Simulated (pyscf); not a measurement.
**Four-centre exchange: `[SiH3][O][SiH3]` + `[SH2]` → `[SiH3][SH]` + `[OH][SiH3]`**

Gas phase, singlet surface, charge 0. Bonds broken: Si1–O2, S10–H11. Bonds formed: Si1–S10, O2–H11. Structures and frequencies: ωB97X-D3(BJ)/def2-SVP in PySCF.

Transition state (Å):

```xyz
12

Si    -1.8900     1.1573     0.2678
O     -0.0851     0.8311     0.5266
Si     1.1271     0.4881    -0.6487
H     -2.8929     0.1286     0.6479
H     -1.6512     0.7944    -1.1956
H     -2.3094     2.5766     0.1484
H      2.3892     0.4133     0.1276
H      0.8015    -0.8086    -1.2863
H      1.1592     1.5951    -1.6333
S     -1.4443     1.5822     2.7022
H     -0.0638     1.0806     1.5564
H     -1.6885     0.3220     3.1130
```

One imaginary mode, 281i cm⁻¹; descent along it reached the two sides named, in the forms told below.

| bond | change | reactant side (Å) | saddle | product side |
|---|---|---|---|---|
| Si1–O2 | breaks | 1.671 | 1.852 | 3.3 |
| S10–H11 | breaks | 1.345 | 1.863 | 2.429 |
| Si1–S10 | forms | 3.7 | 2.511 | 2.162 |
| O2–H11 | forms | 2.242 | 1.060 | 0.969 |

Electronic energies relative to the separated reactants (kcal/mol):

```json
[
 {"level": "ωB97X-D3(BJ)/def2-TZVP", "barrier": "31.3", "reaction energy": "+10.6", "reverse barrier": "20.7"},
 {"level": "PBE/def2-TZVP", "barrier": "27.3", "reaction energy": "+8.5", "reverse barrier": "18.8"},
 {"level": "r²SCAN/def2-TZVP", "barrier": "30.2", "reaction energy": "+11.0", "reverse barrier": "19.2"},
 {"level": "B3LYP-D3(BJ)/def2-TZVP", "barrier": "32.5", "reaction energy": "+12.7", "reverse barrier": "19.8"},
 {"level": "PBE0-D3(BJ)/def2-TZVP", "barrier": "28.4", "reaction energy": "+9.6", "reverse barrier": "18.8"},
 {"level": "M06-2X/def2-TZVP", "barrier": "32.9", "reaction energy": "+13.1", "reverse barrier": "19.8"},
 {"level": "ωB97M-D3(BJ)/def2-TZVP", "barrier": "33.0", "reaction energy": "+12.0", "reverse barrier": "21.0"},
 {"level": "HF/def2-TZVP", "barrier": "53.1", "reaction energy": "+16.1", "reverse barrier": "37.0"}
]
```

With ωB97M-D3(BJ)/def2-TZVP energies and thermal terms (ideal gas, 1 atm, RRHO with modes under 100 cm⁻¹ raised to 100, one conformer, R ln 2 for chiral ones without a mode under 150 cm⁻¹), in kcal/mol:

| T (K) | ΔH‡ | ΔG‡ | ΔH | ΔG |
|---|---|---|---|---|
| 298 | 33.4 | 45.4 | +13.0 | +12.6 |
| 600 | 33.7 | 57.5 | +13.1 | +12.2 |
| 900 | 34.2 | 69.2 | +13.2 | +11.7 |
| 1200 | 34.9 | 80.8 | +13.1 | +11.3 |

On the product side the descent ends in a complex (not fully relaxed), 5.0 kcal/mol under the separated species and 25.7 kcal/mol under the saddle at ωB97X-D3(BJ)/def2-TZVP. This is the saddle that the search found; another between the same sides may lie lower.
